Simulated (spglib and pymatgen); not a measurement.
Simulated powder pattern, Co Kα, λ = 1.79026 Å (kinematic, ideal powder, no thermal factors, no anomalous dispersion; the 14 strongest lines at most, above 1 %, up to 2θ = 90°):

```tsv
2θ (°)	I/Imax (%)
30.64	100
32.57	2.5
40.25	4.1
50.12	24
51.62	46
54.27	1.6
59.89	29
62.56	13
72.26	1.5
73.59	7.5
78.41	3.5
81.79	5.8
83.98	1.1
84.14	11
```

Task: Which structure gives this pattern?
A. Na(GeAs)6, C2/m (No. 12), a = 22.6046 Å, b = 3.8885 Å, c = 7.3427 Å, α = γ = 90.00°, β = 92.84°
B. GeAsAu, C2 (No. 5), a = 7.5022 Å, b = 6.2686 Å, c = 6.3390 Å, α = γ = 90.00°, β = 118.74°
C. K2GeAs2, Ibam (No. 72), a = 7.0289 Å, b = 13.4132 Å, c = 6.5725 Å, α = β = γ = 90.00°
D. CdGeAs2, I-42d (No. 122), a = b = 5.9778 Å, c = 11.3286 Å, α = β = γ = 90.00°

Result: D, CdGeAs2, I-42d (No. 122), a = b = 5.9778 Å, c = 11.3286 Å, α = β = γ = 90.00°

Other candidates: K2GeAs2, DFT-relaxed, Materials Project mp-8930; GeAsAu, DFT-relaxed, Materials Project mp-1224371; Na(GeAs)6, DFT-relaxed, Materials Project mp-1103729.

Coordinates from mp-4953 of the Materials Project (computed, not measured). By spglib and pymatgen, symprec 0.01 Å.
